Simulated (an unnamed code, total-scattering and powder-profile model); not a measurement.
## Two scans of Ba₂Mo

Space group Fm-3m (no. 225), a = 7.7121 Å.

| site | atom | x | y | z |
| --- | --- | --- | --- | --- |
| 8c | Ba | 1/4 | 3/4 | 3/4 |
| 4a | Mo | 0 | 0 | 0 |

A made-up structure: cell and coordinates come from a PBE relaxation of a made-up starting structure.

Simulated profile: kinematic lines, pseudo-Voigt shape with a Gaussian part from the instrument and a Lorentzian part 0.9λ/(D cos θ) + 4ε tan θ from the sample; no absorption or asymmetry.

Set-up: Cu Kα1+Kα2 X-rays, λ = 1.5406 Å (Kα1); 5° to 115° in steps of 0.01°; instrument width H² = U tan²θ + V tan θ + W with U = 0.0205, V = -0.00265, W = 0.00886 deg²; strongest peak 30000 counts, Poisson noise, background 1 % of it at low angle.

Reference scan (large, strain-free, randomly oriented crystallites), peaks as picked:

| 2θ (°) | height | FWHM (°) |
| --- | --- | --- |
| 19.937 | 22.0 | 0.114 |
| 23.059 | 30.2 | 0.119 |
| 32.826 | 100.0 | 0.146 |
| 38.697 | 8.7 | 0.164 |
| 40.485 | 7.1 | 0.170 |
| 47.095 | 15.1 | 0.189 |
| 51.621 | 3.3 | 0.131 |
| 53.061 | 8.4 | 0.130 |
| 53.203 | 4.5 | 0.039 |
| 58.592 | 27.8 | 0.125 |
| 58.749 | 14.3 | 0.054 |
| 62.533 | 2.0 | 0.136 |
| 68.809 | 7.7 | 0.132 |
| 69.004 | 3.9 | 0.081 |
| 72.437 | 1.9 | 0.134 |
| 73.637 | 3.3 | 0.141 |
| 73.850 | 1.6 | 0.098 |
| 78.358 | 9.5 | 0.144 |
| 78.575 | 4.8 | 0.101 |
| 81.831 | 0.6 | 0.146 |
| 82.990 | 1.7 | 0.151 |
| 87.578 | 2.3 | 0.157 |
| 87.858 | 1.1 | 0.112 |
| 90.983 | 0.8 | 0.181 |

Second sample, same set-up:

```csv
2θ (°),height,FWHM (°)
20.088,22.0,0.113
23.209,29.8,0.121
32.977,100.0,0.144
38.848,8.7,0.157
40.643,6.8,0.169
47.250,15.1,0.186
51.765,3.2,0.128
53.209,8.5,0.127
53.350,4.3,0.044
58.741,28.1,0.124
58.897,13.8,0.056
62.685,2.0,0.133
68.959,7.6,0.134
69.155,3.9,0.080
72.591,1.8,0.137
73.785,3.4,0.137
74.001,1.6,0.106
78.507,9.4,0.143
78.732,4.6,0.103
83.130,1.7,0.156
87.719,2.2,0.149
87.982,1.1,0.115
91.164,0.9,0.173
92.307,1.2,0.177
```

Picked widths are read at half the prominence, so those of peaks with close neighbours or at the end of the range are artefacts.

With this source every line has a Kα2 partner of half the height 0.285° tan θ higher; where the pair is resolved both are picked and the widths read narrow. Widths of the Kα1 components of isolated lines, as a doublet fit would give them without noise (reference, second sample): 111 0.095° and 0.095°, 200 0.096° and 0.096°, 220 0.099° and 0.099°, 311 0.102° and 0.102°, 222 0.103° and 0.103°, 400 0.108° and 0.108°, 331 0.111° and 0.111°, 420 0.113° and 0.113°, 422 0.118° and 0.118°, 511+333 0.122° and 0.122°, 440 0.129° and 0.129°, 531 0.134° and 0.134°.

Q: Name the cause of the difference and estimate its size.

Widths and heights agree; positions don't:

| hkl | 2θ ref (°) | shift (°) | shift / cos θ |
| --- | --- | --- | --- |
| 111 | 19.937 | 0.151 | 0.154 |
| 220 | 32.826 | 0.151 | 0.157 |
| 222 | 40.485 | 0.158 | 0.168 |
| 331 | 51.621 | 0.144 | 0.160 |
| 422 | 58.592 | 0.150 | 0.172 |
| 440 | 68.809 | 0.149 | 0.181 |
| 442+600 | 73.637 | 0.148 | 0.185 |
| 622 | 82.990 | 0.140 | 0.187 |
| 640 | 92.159 | 0.148 | 0.214 |
| 800 | 106.072 | 0.156 | 0.260 |

A zero error is the same at all angles, a displaced sample goes as −2s cos θ/R and a changed cell grows as tan θ.

The simulation used zero shift +0.15°.

Run time: 4.4 s on 4 threads of Arm Neoverse V1, shared host (unnamed code, cell relaxation, PBE, Ba2Mo, 3 atoms, k-mesh 6×6×6, cutoff 420 eV).

[Logs are printed without paths, hosts, clocks, repeated set-up lines and the standing remarks that a program may print on its own settings, such as how far it seeks lower states.]

[A formula made up here can match a known compound.]
